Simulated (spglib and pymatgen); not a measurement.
Space group P4/mmm (No. 123); a = b = 7.500 Å, c = 10.386 Å, α = β = γ = 90.00°

| atom | site | symmetry | x | y | z |
|---|---|---|---|---|---|
| Rb | 4i | 2mm. | 0.0000 | 0.5000 | 0.2136 |
| Tl | 1a | 4/mmm | 0.0000 | 0.0000 | 0.0000 |
| Sb | 1d | 4/mmm | 0.5000 | 0.5000 | 0.5000 |
| Cl | 2g | 4mm | 0.0000 | 0.0000 | 0.2512 |
| Cl | 2h | 4mm | 0.5000 | 0.5000 | 0.2664 |
| Cl | 4k | m.2m | 0.2720 | 0.2720 | 0.5000 |
| Cl | 4j | m.2m | 0.2493 | 0.2493 | 0.0000 |

### Question
How many optical modes are there at Γ, of which symmetry, and which show in IR and Raman spectra?

### Answer
Point group 4/mmm, 18 atoms in the primitive cell, 54 modes. Γ = 5A1g + 2A2g + 3B1g + 2B2g + 6Eg + 7A2u + 2B1u + B2u + 10Eu. Acoustic: A2u + Eu. IR active: 6A2u + 9Eu. Raman active: 5A1g + 3B1g + 2B2g + 6Eg. Silent: 2A2g + 2B1u + B2u. (Labels as in phonopy's character tables, standard setting.)

Coordinates from mp-1219616 of the Materials Project (computed, not measured). Analysis: spglib and pymatgen, 0.01 Å.
